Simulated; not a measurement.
# N on Cu(100): change of the work function

How does N on the hollow site change the work function of Cu(100) as the layer fills?

Program: an electronic-structure code. Level of theory: plane-wave DFT, PBE, built-in PAW. Results are calculated unless marked as measured.

### Step 1. The starting structure

The cell holds 4 atoms: 4 Cu. Cell: a = 2.553 Å, b = 2.553 Å, c = 23.415 Å, α = 90.0°, β = 90.0°, γ = 90.0°. Vacuum lies along c.

### Step 2. The clean slab

The bare slab comes first, as the zero from which every change is counted. The two lowest layers are held at bulk places and the upper ones relax. The dipole correction removes the false field that a one-sided slab makes across the periodic vacuum, so each face gets a flat vacuum level of its own.

input.yaml

```yaml
crystal:
  lattice:
    - [2.5526554801, 0.0, 0.0]
    - [0.0, 2.5526554801, 0.0]
    - [0.0, 0.0, 23.415]
  atoms:
    - { symbol: Cu, position: [0.5, 0.5, 0.3843689942] }
    - { symbol: Cu, position: [0.0, 0.0, 0.4614563314] }
    - { symbol: Cu, position: [0.5, 0.5, 0.5385436686] }
    - { symbol: Cu, position: [0.0, 0.0, 0.6156310058] }
kpoints:
  mp_grid: { grid: [12, 12, 1] }
hamiltonian:
  xc: pbe
scf:
  occupations: { method: fermi_dirac, width: 0.1 }
  convergence: { dr2_threshold: 1.0e-08 }
efield:
  axis: 3
  dipole_correction: true
  ramp_position: 0.97
  ramp_width: 0.06
relax:
  f_tol: 0.02
  max_steps: 60
  constraints: [{ sites: [0, 1] }]
output:
  write_potential: true
  write_density: true
  volumetric_format: npy
```

On the command line:

```console
> dft run input.yaml --threads 4 --pin off --max-ram 6144MiB --backend cpu --events-out ev --progress --plain --runs-dir out
```

Numbers of over 12 decimals in the logs are rounded to 6 here.

Output:

```text
Engine: dft, x86_64-unknown-linux-gnu
Pseudopotentials: kind: paw
Pseudopotential: Cu, paw, valence charge 19, recommended cutoff 420 eV (normal), Cu.paw
Functional definition: PBE
  parameter kappa = 0.804
  parameter beta = 0.066725
  exchange = pbe_x(kappa = kappa, mu = beta*pi^2/3)
  correlation = pbe_c(beta = beta)
Crystal: 4 atoms, lattice volume = 152.573 Å³
Basis set: ecut = 420 eV, 3011 PW (Γ), exchange–correlation on 36×36×320 points (8 copies of the dense FFT grid, shifted against one another)
Bands: 46, of which v1, the nominal top of the filled ones, is band 38 counted from 1 (37 counted from 0)
Symmetry: 8 space group operations
k-points: 28 of 144
Non-local potential: Cu, projectors of the file, l = 0: 3, l = 1: 2, l = 2: 3, l = 3: 1
PAW form: soft (Blöchl's): semilocal exchange-correlation on the pseudo side does not see the compensation charge
PAW one-centre angular grid: Cu, 590 points (default); XC on 64 Gauss nodes
Initial density: superposition of atomic densities (neutral atoms: chi_scale 0, normalization atom), corrected by the library's trained network
Initial wavefunctions: pseudopotential atomic-orbital guess
Functional: x = pbe(κ = 0.804, μ = 0.219515), c = pbe(β = 0.066725)
SCF iter   1: F=—  HF=-26499.487320 eV  |F-HF|=—  |Δ(HF+E_count)|=         —  Δρ=1.44e-3  dr2=1.11e-2  ethr=1.77e-3  p=0.000 e·Å  D=1.02e-13 V/Å  ΔV_dip=-0.00 eV  dr2_dipole=9.36e-9  V_vac-E_F(+/−)=4.49/4.49 eV  ⟨swp⟩=8.7  Hψ=5648  notcnv=0  defer=4
efield: sawtooth ramp at fractional position 0.9700 (set: `efield.ramp_position`, or a place that a band, a saddle search or an elastic batch's reference lends), width 0.0600; the density the first Hamiltonian is built on has a dipole p = 0.000 e·Å; the dipole correction subtracts the counter field D = 1.02e-13 V/Å, which shifts the + side's vacuum level by -0.00 eV against the − side's; the planar-averaged density in the ramp window peaks in size at 3.2e-5 e/Å³
preconditioner: auto → LDOS  [metal: Δε(μ)=0.060 eV  Ē_g=8.062 eV  σ=0.100 eV  W_gap=0.15  n_scr=18 (ndim 8)  ℏωp=19.9 eV  f_vac=0.639  D(μ)=1.29/eV (n_scr^D=8)  β→1.0]
SCF iter   2: F=—  HF=-26499.492233 eV  |F-HF|=—  |Δ(HF+E_count)|=   4.91e-3  Δρ=1.83e-3  dr2=4.23e-3  ethr=1.46e-5  p=-0.000 e·Å  D=-6.15e-6 V/Å  ΔV_dip=0.00 eV  dr2_dipole=8.99e-8  V_vac-E_F(+/−)=4.58/4.58 eV  ⟨swp⟩=2.9  Hψ=2867  notcnv=0  defer=39
SCF iter   3: F=—  HF=-26499.491934 eV  |F-HF|=—  |Δ(HF+E_count)|=   2.99e-4  Δρ=1.46e-3  dr2=1.64e-3  ethr=5.57e-6  p=-0.000 e·Å  D=-3.99e-5 V/Å  ΔV_dip=0.00 eV  dr2_dipole=2.09e-7  V_vac-E_F(+/−)=4.57/4.57 eV  ⟨swp⟩=2.5  Hψ=2210  notcnv=0  defer=39
SCF iter   4: F=—  HF=-26499.491513 eV  |F-HF|=—  |Δ(HF+E_count)|=   4.21e-4  Δρ=1.91e-4  dr2=1.24e-4  ethr=2.16e-6  p=0.000 e·Å  D=2.29e-5 V/Å  ΔV_dip=-0.00 eV  dr2_dipole=3.74e-9  V_vac-E_F(+/−)=4.57/4.57 eV  ⟨swp⟩=2.0  Hψ=1832  notcnv=0  defer=39
SCF iter   5: F=—  HF=-26499.491519 eV  |F-HF|=—  |Δ(HF+E_count)|=   6.54e-6  Δρ=1.10e-4  dr2=2.44e-5  ethr=1.63e-7  p=-0.000 e·Å  D=-1.13e-5 V/Å  ΔV_dip=0.00 eV  dr2_dipole=1.48e-9  V_vac-E_F(+/−)=4.58/4.58 eV  ⟨swp⟩=2.1  Hψ=1761  notcnv=0  defer=39
SCF iter   6: F=—  HF=-26499.491525 eV  |F-HF|=—  |Δ(HF+E_count)|=   5.08e-6  Δρ=1.05e-4  dr2=1.04e-5  ethr=3.21e-8  p=0.000 e·Å  D=2.18e-5 V/Å  ΔV_dip=-0.00 eV  dr2_dipole=1.22e-8  V_vac-E_F(+/−)=4.58/4.58 eV  ⟨swp⟩=2.0  Hψ=1843  notcnv=0  defer=39
SCF iter   7: F=—  HF=-26499.491528 eV  |F-HF|=—  |Δ(HF+E_count)|=   3.16e-6  Δρ=2.78e-5  dr2=8.10e-7  ethr=1.37e-8  p=0.000 e·Å  D=4.94e-6 V/Å  ΔV_dip=-0.00 eV  dr2_dipole=2.01e-11  V_vac-E_F(+/−)=4.58/4.58 eV  ⟨swp⟩=2.1  Hψ=1730  notcnv=0  defer=39
SCF iter   8: F=—  HF=-26499.491526 eV  |F-HF|=—  |Δ(HF+E_count)|=   1.32e-6  Δρ=2.01e-5  dr2=4.09e-7  ethr=1.07e-9  p=0.000 e·Å  D=3.54e-6 V/Å  ΔV_dip=-0.00 eV  dr2_dipole=2.36e-9  V_vac-E_F(+/−)=4.58/4.58 eV  ⟨swp⟩=2.0  Hψ=1851  notcnv=0  defer=39
SCF iter   9: F=—  HF=-26499.491526 eV  |F-HF|=—  |Δ(HF+E_count)|=   1.27e-7  Δρ=8.58e-6  dr2=8.09e-8  ethr=5.39e-10  p=0.000 e·Å  D=5.37e-7 V/Å  ΔV_dip=-0.00 eV  dr2_dipole=3.79e-10  V_vac-E_F(+/−)=4.58/4.58 eV  ⟨swp⟩=2.0  Hψ=1812  notcnv=0  defer=39
SCF iter  10: F=-26499.491526 eV  HF=-26499.491526 eV  |F-HF|=5.56e-8  |Δ(HF+E_count)|=   3.77e-8  Δρ=1.15e-6  dr2=1.63e-9  ethr=1.32e-11  p=0.000 e·Å  D=2.49e-7 V/Å  ΔV_dip=-0.00 eV  dr2_dipole=8.19e-12  V_vac-E_F(+/−)=4.58/4.58 eV  ⟨swp⟩=8.1  Hψ=9190  notcnv=0
SCF 1 converged in 10 iterations: F = -26499.491526 eV  dr2 = 1.63e-9
  greatest PAW one-centre occupation: 1.000 electrons in one spin orbital (limit 2), on the Cu atom at site 3 (counted from 0), in its partial waves of l = 0
relax step   1: F+E_penalty+E_count = -26499.49152650 eV  Δ(F+E_penalty+E_count) = +0.000e0 eV  max|allowed force component| = 2.181e-1 eV/Å  Δτ_max = 0.0000 Å  (10 SCF iters, accepted)
Initial density: handed on by an earlier stage of this run
Initial wavefunctions: those handed on with the density
iter 1 solved again at ethr=4.94e-7 eV; its pass at ethr=3.10e-3 eV (dr2=3.76e-4 eV) is discarded
SCF iter   1: F=—  HF=-26499.493643 eV  |F-HF|=—  |Δ(HF+E_count)|=         —  Δρ=7.18e-4  dr2=3.81e-4  ethr=4.94e-7  p=0.000 e·Å  D=6.58e-7 V/Å  ΔV_dip=-0.00 eV  dr2_dipole=5.33e-7  V_vac-E_F(+/−)=4.58/4.58 eV  ⟨swp⟩=2.8  Hψ=4247  notcnv=0  defer=52
efield: sawtooth ramp at fractional position 0.9700 (set: `efield.ramp_position`, or a place that a band, a saddle search or an elastic batch's reference lends), width 0.0600; the density the first Hamiltonian is built on has a dipole p = 0.000 e·Å; the dipole correction subtracts the counter field D = 6.58e-7 V/Å, which shifts the + side's vacuum level by -0.00 eV against the − side's; the planar-averaged density in the ramp window peaks in size at 2.3e-5 e/Å³
preconditioner: auto → LDOS  [metal: Δε(μ)=0.090 eV  Ē_g=8.129 eV  σ=0.100 eV  W_gap=0.22  n_scr=18 (ndim 8)  ℏωp=19.9 eV  f_vac=0.638  D(μ)=1.28/eV (n_scr^D=8)  β→1.0]
SCF iter   2: F=—  HF=-26499.493465 eV  |F-HF|=—  |Δ(HF+E_count)|=   1.78e-4  Δρ=1.93e-4  dr2=8.92e-5  ethr=4.94e-7  p=0.000 e·Å  D=2.69e-4 V/Å  ΔV_dip=-0.01 eV  dr2_dipole=1.27e-5  V_vac-E_F(+/−)=4.58/4.58 eV  ⟨swp⟩=2.1  Hψ=2198  notcnv=0  defer=52
SCF iter   3: F=—  HF=-26499.493464 eV  |F-HF|=—  |Δ(HF+E_count)|=   1.86e-6  Δρ=1.84e-4  dr2=3.53e-5  ethr=1.17e-7  p=0.000 e·Å  D=1.03e-4 V/Å  ΔV_dip=-0.00 eV  dr2_dipole=5.88e-7  V_vac-E_F(+/−)=4.58/4.58 eV  ⟨swp⟩=2.0  Hψ=1859  notcnv=0  defer=52
SCF iter   4: F=—  HF=-26499.493456 eV  |F-HF|=—  |Δ(HF+E_count)|=   7.92e-6  Δρ=9.12e-5  dr2=8.66e-6  ethr=4.64e-8  p=0.000 e·Å  D=1.63e-4 V/Å  ΔV_dip=-0.00 eV  dr2_dipole=1.05e-7  V_vac-E_F(+/−)=4.58/4.58 eV  ⟨swp⟩=2.0  Hψ=1849  notcnv=0  defer=52
SCF iter   5: F=—  HF=-26499.493458 eV  |F-HF|=—  |Δ(HF+E_count)|=   2.52e-6  Δρ=2.20e-5  dr2=5.03e-7  ethr=1.14e-8  p=0.000 e·Å  D=1.56e-4 V/Å  ΔV_dip=-0.00 eV  dr2_dipole=1.16e-8  V_vac-E_F(+/−)=4.58/4.58 eV  ⟨swp⟩=2.0  Hψ=1786  notcnv=0  defer=52
SCF iter   6: F=—  HF=-26499.493458 eV  |F-HF|=—  |Δ(HF+E_count)|=   2.31e-7  Δρ=1.23e-5  dr2=1.50e-7  ethr=6.61e-10  p=0.000 e·Å  D=1.63e-4 V/Å  ΔV_dip=-0.00 eV  dr2_dipole=2.72e-9  V_vac-E_F(+/−)=4.58/4.58 eV  ⟨swp⟩=2.0  Hψ=1850  notcnv=0  defer=52
SCF iter   7: F=-26499.493458 eV  HF=-26499.493458 eV  |F-HF|=7.63e-9  |Δ(HF+E_count)|=   8.22e-8  Δρ=2.24e-6  dr2=5.36e-9  ethr=1.32e-11  p=0.000 e·Å  D=1.65e-4 V/Å  ΔV_dip=-0.00 eV  dr2_dipole=6.20e-12  V_vac-E_F(+/−)=4.58/4.58 eV  ⟨swp⟩=8.2  Hψ=9431  notcnv=0
SCF 2 converged in 7 iterations: F = -26499.493458 eV  dr2 = 5.36e-9
  greatest PAW one-centre occupation: 1.000 electrons in one spin orbital (limit 2), on the Cu atom at site 0 (counted from 0), in its partial waves of l = 0
relax step   2: F+E_penalty+E_count = -26499.49345845 eV  Δ(F+E_penalty+E_count) = -1.932e-3 eV  max|allowed force component| = 1.395e-1 eV/Å  Δτ_max = 0.0117 Å  (7 SCF iters, accepted)
SCF iter   1: F=—  HF=-26499.495283 eV  |F-HF|=—  |Δ(HF+E_count)|=         —  Δρ=1.19e-3  dr2=9.92e-4  ethr=1.36e-5  p=0.000 e·Å  D=1.65e-4 V/Å  ΔV_dip=-0.00 eV  dr2_dipole=3.14e-9  V_vac-E_F(+/−)=4.58/4.58 eV  ⟨swp⟩=3.2  Hψ=3117  notcnv=0  defer=52
efield: sawtooth ramp at fractional position 0.9700 (set: `efield.ramp_position`, or a place that a band, a saddle search or an elastic batch's reference lends), width 0.0600; the density the first Hamiltonian is built on has a dipole p = 0.000 e·Å; the dipole correction subtracts the counter field D = 1.65e-4 V/Å, which shifts the + side's vacuum level by -0.00 eV against the − side's; the planar-averaged density in the ramp window peaks in size at 2.2e-5 e/Å³
preconditioner: auto → LDOS  [metal: Δε(μ)=0.088 eV  Ē_g=8.129 eV  σ=0.100 eV  W_gap=0.21  n_scr=18 (ndim 8)  ℏωp=19.9 eV  f_vac=0.638  D(μ)=1.29/eV (n_scr^D=8)  β→1.0]
SCF iter   2: F=—  HF=-26499.494832 eV  |F-HF|=—  |Δ(HF+E_count)|=   4.52e-4  Δρ=3.85e-4  dr2=2.55e-4  ethr=1.31e-6  p=0.000 e·Å  D=5.86e-4 V/Å  ΔV_dip=-0.01 eV  dr2_dipole=3.47e-5  V_vac-E_F(+/−)=4.57/4.58 eV  ⟨swp⟩=2.0  Hψ=2546  notcnv=0  defer=52
SCF iter   3: F=—  HF=-26499.494802 eV  |F-HF|=—  |Δ(HF+E_count)|=   2.96e-5  Δρ=4.05e-4  dr2=1.71e-4  ethr=3.36e-7  p=0.000 e·Å  D=4.58e-4 V/Å  ΔV_dip=-0.01 eV  dr2_dipole=3.20e-6  V_vac-E_F(+/−)=4.57/4.58 eV  ⟨swp⟩=2.2  Hψ=2080  notcnv=0  defer=52
SCF iter   4: F=—  HF=-26499.494784 eV  |F-HF|=—  |Δ(HF+E_count)|=   1.82e-5  Δρ=6.85e-5  dr2=6.36e-6  ethr=2.25e-7  p=0.000 e·Å  D=4.56e-4 V/Å  ΔV_dip=-0.01 eV  dr2_dipole=2.49e-7  V_vac-E_F(+/−)=4.57/4.58 eV  ⟨swp⟩=2.0  Hψ=1803  notcnv=0  defer=52
SCF iter   5: F=—  HF=-26499.494796 eV  |F-HF|=—  |Δ(HF+E_count)|=   1.20e-5  Δρ=2.59e-5  dr2=9.69e-7  ethr=8.37e-9  p=0.000 e·Å  D=4.76e-4 V/Å  ΔV_dip=-0.01 eV  dr2_dipole=9.12e-8  V_vac-E_F(+/−)=4.57/4.58 eV  ⟨swp⟩=2.9  Hψ=1992  notcnv=0  defer=52
SCF iter   6: F=—  HF=-26499.494796 eV  |F-HF|=—  |Δ(HF+E_count)|=   1.95e-7  Δρ=7.49e-6  dr2=6.44e-8  ethr=1.27e-9  p=0.000 e·Å  D=4.75e-4 V/Å  ΔV_dip=-0.01 eV  dr2_dipole=4.69e-9  V_vac-E_F(+/−)=4.57/4.58 eV  ⟨swp⟩=2.0  Hψ=1717  notcnv=0  defer=52
SCF iter   7: F=—  HF=-26499.494796 eV  |F-HF|=—  |Δ(HF+E_count)|=   2.24e-7  Δρ=3.82e-6  dr2=1.47e-8  ethr=1.32e-11  p=0.000 e·Å  D=4.89e-4 V/Å  ΔV_dip=-0.01 eV  dr2_dipole=1.13e-10  V_vac-E_F(+/−)=4.57/4.58 eV  ⟨swp⟩=9.8  Hψ=8998  notcnv=0
SCF iter   8: F=—  HF=-26499.494796 eV  |F-HF|=—  |Δ(HF+E_count)|=   7.60e-8  Δρ=3.61e-6  dr2=1.52e-8  ethr=1.32e-11  p=0.000 e·Å  D=4.94e-4 V/Å  ΔV_dip=-0.01 eV  dr2_dipole=3.73e-10  V_vac-E_F(+/−)=4.57/4.58 eV  ⟨swp⟩=9.1  Hψ=8386  notcnv=0
SCF iter   9: F=-26499.494796 eV  HF=-26499.494796 eV  |F-HF|=1.39e-9  |Δ(HF+E_count)|=   1.26e-8  Δρ=1.23e-6  dr2=2.57e-9  ethr=1.32e-11  p=0.000 e·Å  D=4.96e-4 V/Å  ΔV_dip=-0.01 eV  dr2_dipole=1.01e-10  V_vac-E_F(+/−)=4.57/4.58 eV  ⟨swp⟩=6.8  Hψ=8432  notcnv=0
SCF 3 converged in 9 iterations: F = -26499.494796 eV  dr2 = 2.57e-9
relax step   3: F+E_penalty+E_count = -26499.49479638 eV  Δ(F+E_penalty+E_count) = -1.338e-3 eV  max|allowed force component| = 2.096e-3 eV/Å  Δτ_max = 0.0196 Å  (9 SCF iters, accepted)
NSCF: frozen V_eff on 28 k-points
the band table was solved once a step of the walk had ended and its energy, with any forces and stress, was formed, with the checks that follow a solve (6805 applications of the Hamiltonian). They found nothing against the state; the energy, forces and stress were not computed again (output.eigenvalues in the input reference)
WARN: The output density's exchange-correlation potential varies sharply where the density is thin. Do not read a vacuum level from v_tot or v_xc, or from such a field of the output density. On a cell that repeats whose density bears no net charge and no dipole along the vacuum's axis use v_es (v_loc + v_h of the components); under efield.dipole_correction with no amplitude use v_es + v_field, which holds any externa [...]
SCF converged after 9 iterations
Free energy (F): -26499.494796 eV
Harris-Foulkes:  -26499.494796 eV  (|F-HF|=1.39e-9)
Internal energy: -26499.450325 eV  (E = F + TS)
E sigma→0 (E₀):  -26499.472561 eV
Entropy (-TS):   -0.044472 eV (-11.118 meV/atom)
Fermi energy:    2.077824 eV
Dipole field:    D = 0.000480 V/Å  (p = 0.000405 e·Å, saw-weighted, corrected)
Work function:   Φ+ = 4.5707 eV   Φ− = 4.5819 eV
Levels:          The Fermi level and band energies are counted from a zero that moves with the ramp; work functions are not
--- Per-component energies (eV) ---
  E_band       = -2536.166479
  E_kinetic    = 1198.309528
  E_local      = -168854.315294  (includes V_loc(G=0)·N_el)
  E_nonlocal   = 1567.140431
  E_hartree    = 82915.850023
  E_xc         = -355.051919
  E_vxc        = -457.887175  (∫ρ·V_xc dr)
  E_paw        = -6658.907343  (= ΣΔE_a)
  E_vpaw       = -1821.114882  (= ΣTr[D̂ρ^β])
  E_aug_tail   = 0.001125  (compensation charges beyond the density's cutoff)
  E_efield     = 0.000000  (sawtooth field / dipole correction)
  E_vefield    = -0.000313  (∫n·V_field dr)
  E_ewald      = 63687.523124
  E_smearing   = -0.044472  (= −TS)
  E_closure    = 0.000000  (closes the sum)
  Σ components = -26499.494796   (vs F -26499.494796, Δ=0.00e0)
--- Forces (eV/Å), atoms counted from 1 ---
  atom   1  Cu     0.00000000     0.00000000     0.10441415
  atom   2  Cu     0.00000000     0.00000000    -0.10661273
  atom   3  Cu     0.00000000     0.00000000     0.00010983
  atom   4  Cu    -0.00000000     0.00000000     0.00209588
  max |Σ_I F_I| component: 7.13e-6 eV/Å
--- Band table (eV; the first three rows and the last of 28) ---
  k-point 0: bands = [... 34 lower, 0.3997, 0.6183, 0.6474, 0.6474, 0.6479, 1.6164, 3.1949, 6.4525, ... 4 higher]
  k-point 1: bands = [... 34 lower, 0.4671, 0.5052, 0.5494, 0.6055, 0.6780, 1.9009, 3.5303, 6.6065, ... 4 higher]
  k-point 2: bands = [... 34 lower, 0.4625, 0.4862, 0.5546, 0.6159, 0.6727, 2.5350, 4.3478, 7.0666, ... 4 higher]
  k-point 27: bands = [... 34 lower, 1.0039, 1.0231, 4.5597, 4.5597, 6.7457, 6.7457, 9.5125, 9.5174, ... 4 higher]
--- Relaxed structure (3 steps of the walk, 3 accepted, 0 SCFs on fresh bases) ---
  F+E_penalty+E_count = -26499.49479638 eV   max|allowed force component| = 2.096e-3 eV/Å
  atoms:
    - { symbol: Cu, position: [0.5, 0.5, 0.384369] }
    - { symbol: Cu, position: [0.0, 0.0, 0.461456] }
    - { symbol: Cu, position: [0.5, 0.5, 0.539882] }
    - { symbol: Cu, position: [0, 0.0, 0.615758] }
```

Elapsed: 34 s, on 4 threads of AMD EPYC (Zen 3), shared host; peak memory 0.54 GiB; 2.1 min of CPU time.

Relaxation path:

```
step  energy less that of the first step (eV)  largest force component (eV/Å)
   1                                   0.0000                          0.2181
   2                                  -0.0019                          0.1395
   3                                  -0.0033                          0.0021
```

Forces are held to the 8 operations that the run works with; a distortion that breaks them can't arise in this run.

The atoms that moved most (Å):

```
atom     dx     dy     dz  length
 Cu3  0.000  0.000  0.031   0.031
```

The relaxed structure:

```xyz
4
Lattice="2.5527 0.0000 0.0000 0.0000 2.5527 0.0000 0.0000 0.0000 23.4150" Properties=species:S:1:pos:R:3
Cu    1.2763    1.2763    9.0000
Cu    0.0000    0.0000   10.8050
Cu    1.2763    1.2763   12.6413
Cu    0.0000    0.0000   14.4180
```

This step gave:

| Item | Value |
| --- | --- |
| energy at zero smearing | -26499.4726 eV |
| work function, upper face | 4.571 eV |
| dipole along the normal | 4.05e-4 e·Å |

Running mean over 1.805 Å of the planar mean; the ramp of the sawtooth is left out. The electron's electrostatic potential energy less the Fermi level by z:

```csv
z (Å),electron's electrostatic potential energy less the Fermi level (eV)
3.0,4.58
3.5,4.58
4.0,4.58
4.5,4.58
5.0,4.58
5.5,4.57
6.0,4.54
6.5,4.45
7.0,4.10
7.5,2.70
8.0,-1.44
8.5,-6.20
9.0,-8.30
9.5,-8.63
10.0,-8.72
10.5,-8.78
11.0,-8.72
11.5,-8.54
12.0,-8.55
12.5,-8.77
13.0,-8.94
13.5,-9.00
14.0,-8.80
14.5,-8.20
15.0,-5.53
15.5,-0.619
16.0,3.08
16.5,4.18
17.0,4.46
17.5,4.54
18.0,4.56
18.5,4.57
19.0,4.57
19.5,4.57
20.0,4.57
```

The relaxation took 3 steps and lowered the energy by 0.0033 eV; the largest force on the free atoms ends at 0.0021 eV/Å.

The work function of the upper face is 4.57 eV.

(Part 1 of 3 ends here.)

[Logs are printed without paths, hosts, clocks, repeated set-up lines and the standing remarks that a program may print on its own settings, such as how far it seeks lower states.]

[Hosts, paths, dates, database ids (printed as entryN), source tags and the programs' standing remarks are cut or masked in the printed files.]

[Maps of the electrostatic potential energy from the program leave out the sawtooth potential of an applied field or a dipole correction, so their vacuum need not be flat; planar profiles and work functions include it.]
